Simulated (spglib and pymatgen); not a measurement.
Sr2TaCrO6 structure problem

```yaml
crystal:
  lattice:
    - [0.00000, 3.99674, 3.99674]
    - [3.99674, 0.00000, 3.99674]
    - [3.99674, 3.99674, 0.00000]
  atoms:
    - { symbol: Sr, position: [0.25000, 0.25000, 0.25000] }
    - { symbol: Sr, position: [0.75000, 0.75000, 0.75000] }
    - { symbol: Ta, position: [0.50000, 0.50000, 0.50000] }
    - { symbol: Cr, position: [0.00000, 0.00000, 0.00000] }
    - { symbol: O, position: [0.74910, 0.25090, 0.74910] }
    - { symbol: O, position: [0.74910, 0.25090, 0.25090] }
    - { symbol: O, position: [0.25090, 0.74910, 0.25090] }
    - { symbol: O, position: [0.25090, 0.74910, 0.74910] }
    - { symbol: O, position: [0.25090, 0.25090, 0.74910] }
    - { symbol: O, position: [0.74910, 0.74910, 0.25090] }
```

Question: Convert this structure to an XYZ file.

Answer: 
```xyz
10
Lattice="0.0000 3.9967 3.9967 3.9967 0.0000 3.9967 3.9967 3.9967 0.0000" Properties=species:S:1:pos:R:3 pbc="T T T"
Sr     1.9984     1.9984     1.9984
Sr     5.9951     5.9951     5.9951
Ta     3.9967     3.9967     3.9967
Cr     0.0000     0.0000     0.0000
O      3.9967     5.9879     3.9967
O      2.0056     3.9967     3.9967
O      3.9967     2.0056     3.9967
O      5.9879     3.9967     3.9967
O      3.9967     3.9967     2.0056
O      3.9967     3.9967     5.9879
```

Coordinates from mp-31624 of the Materials Project (computed, not measured). (spglib and pymatgen; tolerance 0.01 Å.)
